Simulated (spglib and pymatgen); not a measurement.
# Ba₁₄Na₁₇CaN₆ structure problem

Space group P-1 (No. 2); a = 11.174 Å, b = 12.044 Å, c = 13.727 Å, α = 66.69°, β = 67.61°, γ = 78.80°

| atom | site | symmetry | x | y | z |
|---|---|---|---|---|---|
| Na | 1b | -1 | 0.0000 | 0.0000 | 0.5000 |
| Na | 2i | 1 | 0.2366 | 0.0958 | 0.2091 |
| Na | 2i | 1 | 0.3694 | 0.4011 | 0.1054 |
| Na | 2i | 1 | 0.0404 | 0.8155 | 0.3112 |
| Na | 2i | 1 | 0.8639 | 0.1073 | 0.2458 |
| Na | 2i | 1 | 0.5871 | 0.0862 | 0.1868 |
| Na | 2i | 1 | 0.0952 | 0.3549 | 0.0155 |
| Na | 2i | 1 | 0.1479 | 0.0284 | 0.0084 |
| Na | 2i | 1 | 0.1691 | 0.6894 | 0.0560 |
| Ba | 2i | 1 | 0.6308 | 0.2209 | 0.5543 |
| Ba | 2i | 1 | 0.2764 | 0.3090 | 0.6965 |
| Ba | 2i | 1 | 0.2626 | 0.5208 | 0.4057 |
| Ba | 2i | 1 | 0.6152 | 0.4311 | 0.2664 |
| Ba | 2i | 1 | 0.3419 | 0.1625 | 0.4566 |
| Ba | 2i | 1 | 0.4763 | 0.7887 | 0.1193 |
| Ba | 2i | 1 | 0.0302 | 0.6182 | 0.6777 |
| Ca | 1h | -1 | 0.5000 | 0.5000 | 0.5000 |
| N | 2i | 1 | 0.4882 | 0.6420 | 0.3069 |
| N | 2i | 1 | 0.4264 | 0.3271 | 0.4760 |
| N | 2i | 1 | 0.2634 | 0.5589 | 0.5933 |

Primitive lattice vectors (Å):
```
11.1738   0.0000   0.0000
 2.3392  11.8146   0.0000
 5.2286   4.5029  11.8665
```

Problem. Compute the reciprocal basis b1, b2, b3 (a_i·b_j = 2π δ_ij).

Solution. rows in 1/Å:
```
 0.5623  -0.1113  -0.2055
 0.0000   0.5318  -0.2018
 0.0000   0.0000   0.5295
```

Zone volume 0.1583 Å⁻³.

Problem. How many irreducible k-points remain of a Γ-centred 4×3×3 mesh, with time reversal?

Solution. 19 of 36.

Coordinates from mp-542834 of the Materials Project (computed, not measured). By spglib and pymatgen, symprec 0.01 Å.
